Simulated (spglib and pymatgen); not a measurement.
# DyB4Mo: a form to analyse

```yaml
crystal:
  lattice:
    - [6.02009, 0.00000, 0.00000]
    - [0.00000, 11.62813, 0.00000]
    - [0.00000, 0.00000, 3.62077]
  atoms:
    - { symbol: Dy, position: [0.12748, 0.14957, 0.00000] }
    - { symbol: Dy, position: [0.87252, 0.85043, 0.00000] }
    - { symbol: Dy, position: [0.62748, 0.35043, 0.00000] }
    - { symbol: Dy, position: [0.37252, 0.64957, 0.00000] }
    - { symbol: B, position: [0.47648, 0.19335, 0.50000] }
    - { symbol: B, position: [0.52352, 0.80665, 0.50000] }
    - { symbol: B, position: [0.97648, 0.30665, 0.50000] }
    - { symbol: B, position: [0.02352, 0.69335, 0.50000] }
    - { symbol: B, position: [0.28653, 0.31405, 0.50000] }
    - { symbol: B, position: [0.71347, 0.68595, 0.50000] }
    - { symbol: B, position: [0.78653, 0.18595, 0.50000] }
    - { symbol: B, position: [0.21347, 0.81405, 0.50000] }
    - { symbol: B, position: [0.36635, 0.46811, 0.50000] }
    - { symbol: B, position: [0.63365, 0.53189, 0.50000] }
    - { symbol: B, position: [0.86635, 0.03189, 0.50000] }
    - { symbol: B, position: [0.13365, 0.96811, 0.50000] }
    - { symbol: B, position: [0.38617, 0.04743, 0.50000] }
    - { symbol: B, position: [0.61383, 0.95257, 0.50000] }
    - { symbol: B, position: [0.88617, 0.45257, 0.50000] }
    - { symbol: B, position: [0.11383, 0.54743, 0.50000] }
    - { symbol: Mo, position: [0.12899, 0.41690, 0.00000] }
    - { symbol: Mo, position: [0.87101, 0.58310, 0.00000] }
    - { symbol: Mo, position: [0.62899, 0.08310, 0.00000] }
    - { symbol: Mo, position: [0.37101, 0.91690, 0.00000] }
```

Question: What is the symmetry of this crystal? Give space group, standard cell and sites.

Answer: Orthorhombic, point group mmm, Pearson symbol oP24; the primitive cell holds 24 atoms. Sites, in one of the equivalent choices of origin:

Space group Pbam (No. 55); a = 6.020 Å, b = 11.628 Å, c = 3.621 Å, α = 90.00°, β = 90.00°, γ = 90.00°

```tsv
atom	site	symmetry	x	y	z
Dy	4g	..m	0.1275	0.1496	0.0000
B	4h	..m	0.4765	0.1933	0.5000
B	4h	..m	0.2865	0.3140	0.5000
B	4h	..m	0.3664	0.4681	0.5000
B	4h	..m	0.3862	0.0474	0.5000
Mo	4g	..m	0.1290	0.4169	0.0000
```

Structure: Materials Project mp-864993, relaxed with DFT. By spglib and pymatgen, symprec 0.01 Å.
